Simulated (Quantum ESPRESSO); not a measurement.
**Worked example: self-consistent single point of a (001) slab of Mg5(HO3)2 (cut from a parent of space group no. 164; 13 atoms in the cell) in Quantum ESPRESSO**

Method: PBEsol, GBRV 1.5 ultrasoft (PBESOL) pseudopotentials (plane waves; Quantum ESPRESSO).

The input file:

```fortran
&control
 calculation = 'scf'
 prefix = 'scf'
 outdir = './tmp'
 pseudo_dir = './'
 tprnfor = .true.
 tstress = .true.
/
&system
 ibrav = 4
 A = 3.0067302527
 C = 23.3271000000
 nat = 13
 ntyp = 3
 ecutwfc = 40
 ecutrho = 200
 occupations = 'smearing'
 smearing = 'fd'
 degauss = 0.0036749
/
&electrons
 conv_thr = 1.0d-9
 mixing_beta = 0.3
 mixing_mode = 'local-TF'
/
ATOMIC_SPECIES
Mg    24.3050  mg_pbesol_v1.4.uspp.F.UPF
H      1.0080  h_pbesol_v1.4.uspp.F.UPF
O     15.9990  o_pbesol_v1.2.uspp.F.UPF
ATOMIC_POSITIONS crystal
Mg    0.6666666667    0.3333333333    0.7334950000
Mg    0.3333333333    0.6666666667    0.5254580000
Mg    0.3333333333    0.6666666667    0.2143430000
Mg    0.6666666667    0.3333333333    0.4213810000
Mg    0.0000000000    0.0000000000    0.3178620000
H     0.3333333333    0.6666666667    0.6467410000
H     0.6666666667    0.3333333333    0.6122110000
O     0.3333333333    0.6666666667    0.3696520000
O     0.6666666667    0.3333333333    0.2660680000
O     0.0000000000    0.0000000000    0.4732950000
O     0.0000000000    0.0000000000    0.7856570000
O     0.6666666667    0.3333333333    0.5710610000
O     0.3333333333    0.6666666667    0.6878910000
K_POINTS automatic
10 10 1  0 0 0
```

The program printed (abridged):

```
     G-vector sticks info
     --------------------
     sticks:   dense  smooth     PW     G-vecs:    dense   smooth      PW
     Sum         439     361    109                58801    42237    7143

     bravais-lattice index     =            4
     lattice parameter (alat)  =       5.6819  a.u.
     unit-cell volume          =    1232.4716 (a.u.)^3
     number of atoms/cell      =           13
     number of atomic types    =            3
     number of electrons       =        88.00
     number of Kohn-Sham states=           53
     kinetic-energy cutoff     =      40.0000  Ry
     charge density cutoff     =     200.0000  Ry
     scf convergence threshold =      1.0E-09
     mixing beta               =       0.3000
     number of iterations used =            8  local-TF  mixing
     Exchange-correlation= SLA  PW   PSX  PSC
                           (   1   4  10   8   0   0   0)

     crystal axes: (cart. coord. in units of alat)
               a(1) = (   1.000000   0.000000   0.000000 )
               a(2) = (  -0.500000   0.866025   0.000000 )
               a(3) = (   0.000000   0.000000   7.758295 )

     reciprocal axes: (cart. coord. in units 2 pi/alat)
               b(1) = (  1.000000  0.577350 -0.000000 )
               b(2) = (  0.000000  1.154701  0.000000 )
               b(3) = (  0.000000 -0.000000  0.128894 )

     ./mg_pbesol_v1.4.uspp.F.UPF
     Pseudo is Ultrasoft, Zval = 10.0
     Using radial grid of  821 points,  7 beta functions with:
     Q(r) pseudized with  8 coefficients,  rinner =    1.200   1.200   1.200
                                                       1.200   1.200

     ./h_pbesol_v1.4.uspp.F.UPF
     Pseudo is Ultrasoft, Zval =  1.0
     Using radial grid of  615 points,  2 beta functions with:
     Q(r) pseudized with  8 coefficients,  rinner =    0.700

     ./o_pbesol_v1.2.uspp.F.UPF
     Pseudo is Ultrasoft + core correction, Zval =  6.0
   [... lines left out ...]
        k(    3) = (   0.0000000   0.2309401   0.0000000), wk =   0.1200000
        k(    4) = (   0.0000000   0.3464102   0.0000000), wk =   0.1200000
        k(    5) = (   0.0000000   0.4618802   0.0000000), wk =   0.1200000
        k(    6) = (   0.0000000  -0.5773503   0.0000000), wk =   0.0600000
        k(    7) = (   0.1000000   0.1732051   0.0000000), wk =   0.1200000
        k(    8) = (   0.1000000   0.2886751   0.0000000), wk =   0.2400000
        k(    9) = (   0.1000000   0.4041452   0.0000000), wk =   0.2400000
        k(   10) = (   0.1000000   0.5196152   0.0000000), wk =   0.2400000
        k(   11) = (   0.2000000   0.3464102   0.0000000), wk =   0.1200000
        k(   12) = (   0.2000000   0.4618802   0.0000000), wk =   0.2400000
        k(   13) = (   0.2000000   0.5773503   0.0000000), wk =   0.1200000
        k(   14) = (   0.3000000   0.5196152   0.0000000), wk =   0.1200000

     Dense  grid:    58801 G-vectors     FFT dimensions: (  25,  25, 200)

     Smooth grid:    42237 G-vectors     FFT dimensions: (  24,  24, 180)

     Initial potential from superposition of free atoms

     starting charge      86.4988, renormalised to      88.0000

     negative rho (up, down):  1.848E-04 0.000E+00
     Self-consistent Calculation

     iteration #  1     ecut=    40.00 Ry     beta= 0.30
     Davidson diagonalization with overlap
     ethr =  1.00E-02,  avg # of iterations =  6.4

     negative rho (up, down):  4.546E-03 0.000E+00

     total energy              =    -822.19715322 Ry
     estimated scf accuracy    <      51.15603404 Ry

     iteration #  2     ecut=    40.00 Ry     beta= 0.30
     Davidson diagonalization with overlap
     ethr =  1.00E-02,  avg # of iterations =  1.0

     negative rho (up, down):  8.818E-03 0.000E+00

     total energy              =    -822.23540401 Ry
     estimated scf accuracy    <      15.82602430 Ry

     iteration #  3     ecut=    40.00 Ry     beta= 0.30
     Davidson diagonalization with overlap
     ethr =  1.00E-02,  avg # of iterations =  1.0

     negative rho (up, down):  1.560E-02 0.000E+00

     total energy              =    -822.31941636 Ry
     estimated scf accuracy    <       7.42227031 Ry

   [... 33 blocks of this kind left out ...]

     iteration # 37     ecut=    40.00 Ry     beta= 0.30
     Davidson diagonalization with overlap
     ethr =  3.80E-12,  avg # of iterations =  1.6

     negative rho (up, down):  8.971E-05 0.000E+00

     total energy              =    -822.20862048 Ry
     estimated scf accuracy    <          3.4E-09 Ry

     iteration # 38     ecut=    40.00 Ry     beta= 0.30
     Davidson diagonalization with overlap
     ethr =  3.80E-12,  avg # of iterations =  1.6

     negative rho (up, down):  9.011E-05 0.000E+00
     End of self-consistent calculation

          k = 0.0000 0.0000 0.0000 (  5261 PWs)   bands (ev):

   -73.2993 -72.5250 -71.7561 -70.9527 -69.1847 -40.2618 -40.2470 -40.2470
   -39.5172 -39.4723 -39.4723 -38.7483 -38.7031 -38.7031 -37.9342 -37.9081
   -37.9081 -36.1500 -36.1458 -36.1458 -17.5859 -17.3349 -16.6569 -16.2882
   -15.6899 -12.8093  -5.6529  -4.6710  -3.9182  -2.8317  -1.4219  -1.4219
    -0.8330  -0.5989  -0.5989   0.0783   0.0783   0.5318   0.5318   0.7760
     1.2638   1.2638   2.0712   3.1924   3.1924   4.8751   5.8542   6.5563
     7.6071   8.0426   9.8338  10.1860  10.9703

          k = 0.0000 0.1155 0.0000 (  5264 PWs)   bands (ev):

   -73.2989 -72.5245 -71.7556 -70.9522 -69.1841 -40.2611 -40.2519 -40.2482
   -39.5160 -39.4780 -39.4736 -38.7471 -38.7088 -38.7043 -37.9330 -37.9142
   -37.9095 -36.1520 -36.1486 -36.1471 -17.5074 -17.2732 -16.5913 -16.2424
   -15.6422 -12.7577  -5.5735  -4.5565  -3.8980  -2.8808  -1.8376  -1.4920
    -1.1704  -0.6677  -0.6274  -0.2639   0.0114   0.2026   0.4760   0.8778
     0.9658   1.2117   2.1909   2.8883   3.1428   5.3311   6.2354   6.8856
     8.0141   8.2738  10.1953  10.3716  11.1638

   [... 12 blocks of this kind left out ...]

     the Fermi energy is     2.7912 ev

!    total energy              =    -822.20862048 Ry
     estimated scf accuracy    <          9.9E-10 Ry
     smearing contrib. (-TS)   =      -0.00341082 Ry
     internal energy E=F+TS    =    -822.20520966 Ry

     The total energy is F=E-TS. E is the sum of the following terms:
     one-electron contribution =   -4014.02157631 Ry
     hartree contribution      =    2012.86309816 Ry
     xc contribution           =    -128.60928438 Ry
     ewald contribution        =    1307.56255287 Ry

     convergence has been achieved in  38 iterations

     negative rho (up, down):  9.011E-05 0.000E+00

     Forces acting on atoms (cartesian axes, Ry/au):

     atom    1 type  1   force =     0.00000000    0.00000000    0.05312808
     atom    2 type  1   force =     0.00000000    0.00000000    0.02486314
     atom    3 type  1   force =     0.00000000    0.00000000   -0.01244484
     atom    4 type  1   force =     0.00000000    0.00000000    0.02449341
     atom    5 type  1   force =     0.00000000    0.00000000    0.02591270
     atom    6 type  2   force =     0.00000000   -0.00000000   -0.04016175
     atom    7 type  2   force =     0.00000000    0.00000000    0.04762660
     atom    8 type  3   force =     0.00000000   -0.00000000   -0.02369529
     atom    9 type  3   force =     0.00000000    0.00000000   -0.00529030
     atom   10 type  3   force =     0.00000000    0.00000000   -0.02270744
     atom   11 type  3   force =     0.00000000   -0.00000000   -0.03279497
     atom   12 type  3   force =     0.00000000   -0.00000000   -0.05961387
     atom   13 type  3   force =     0.00000000    0.00000000    0.02068451

     Total force =     0.122109     Total SCF correction =     0.000168

     negative rho (up, down):  9.011E-05 0.000E+00
          total   stress  (Ry/bohr**3)                   (kbar)     P=       14.86
   0.00007740  -0.00000000   0.00000000           11.39       -0.00        0.00
  -0.00000000   0.00007740   0.00000000           -0.00       11.39        0.00
   0.00000000   0.00000000   0.00014831            0.00        0.00       21.82

   JOB DONE.
```

The run converged in 38 iterations.

The starting cell comes from a database of computed structures (which also holds hypothetical and non-ambient phases and stackings), without a prior relaxation at this level. The slab is cut from that crystal, and its faces are unrelaxed. Spin polarisation is off, though cut faces can carry moments; the slab shows no gap. The two faces of this cut differ, and no dipole correction was used. Forces in this geometry exceed 1 eV/Å.

Cost on one core of a shared machine: roughly 3 min.
